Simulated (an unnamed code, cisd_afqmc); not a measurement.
System: HBOF, charge 0, doublet. HBOF (SMILES [B](O)F, doublet).
B3LYP-D3(BJ)/def2-TZVP minimum from the unnamed code:
```
B
F 1 1.3164
O 1 1.3437 2 120.74
H 3 0.9622 1 114.16 2 -180.00
```
Charge 0, spin multiplicity 2.

Atomisation energy term by term, kcal/mol (programs: unnamed code, cisd_afqmc). Radicals and triplets start from unrestricted determinants; spin-orbit coupling is neglected. Correlated methods leave the cores frozen. Rows without X2C or -DK are non-relativistic. The Monte Carlo rows (phaseless AFQMC, CISD trial, step 0.005/hartree) carry one-sigma bars that omit the constraint's bias. Outlying blocks are dropped, and bars are widened where a walk drifts. Over all cases where full CI ran beside it in this data, AFQMC minus full CI had a median of +0.1 mEh and passed +0.4 mEh in a tenth of the cases. CBS(X,Y): correlation extrapolated as X^-3, Hartree-Fock from the larger set (Q,5: extrapolated as (X+1)exp(-9√X)). A bracket is a step between two methods taken in the basis named. 'core' is core correlation in cc-pwCVTZ, 'X2C' scalar relativity in cc-pVTZ-DK, both at CCSD(T). Where a partner has so few electrons that a lower coupled-cluster level is exact, that level stands in.

| term | basis | kcal/mol |
|---|---|---|
| Hartree-Fock | CBS(cc-pVQZ,cc-pV5Z) | 285.28 |
| CCSD correlation | CBS(cc-pVQZ,cc-pV5Z) | 92.34 |
| (T) | CBS(cc-pVQZ,cc-pV5Z) | 7.85 |
| CCSDT(Q) - CCSD(T) | cc-pVTZ | 0.06 |
| core correlation | cc-pwCVTZ | 1.60 |
| scalar relativity | X2C, cc-pVTZ-DK | -0.53 |
| sum: De |  | 386.6 |

The step beyond CCSD(T) by other levels: AFQMC/CISD in cc-pVDZ 0.68 ± 0.27; CCSDT(Q) in cc-pVDZ 0.57 kcal/mol.
